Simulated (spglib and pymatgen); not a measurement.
NdAlH₆: a form to analyse

An unreduced description of a crystal follows.

```
CELL_PARAMETERS angstrom
      4.20333     3.96109    -2.80149
     -1.93767     3.95409    -4.67088
     -3.12159     2.76278    -0.77723
ATOMIC_POSITIONS crystal
  Al 0.44289 0.02443 0.91794
  H  0.14734 0.61553 0.38815
  H  0.38158 0.79019 0.44773
  H  0.14734 0.25867 0.38815
  H  0.73844 0.79019 0.44773
  H  0.73844 0.43333 0.44773
  H  0.50420 0.25867 0.38815
  Nd 0.94289 0.02443 0.41794
```

Question: What is the symmetry of this crystal? Give space group, standard cell and sites.

Answer: Trigonal, point group -3m, Pearson symbol hR8; the primitive cell holds 8 atoms. Sites, in one of the equivalent choices of origin:

Space group R-3m, hexagonal axes (No. 166); a = b = 6.4192 Å, c = 6.1816 Å, α = β = 90.00°, γ = 120.00°

```
atom  site  symmetry       x       y       z
----  ----  --------  ------  ------  ------
Nd      3b       -3m  0.0000  0.0000  0.5000
Al      3a       -3m  0.0000  0.0000  0.0000
H      18h        .m  0.1190  0.2379  0.1766
```

Coordinates from mp-1078999 of the Materials Project (computed, not measured). Analysis: spglib and pymatgen, 0.01 Å.
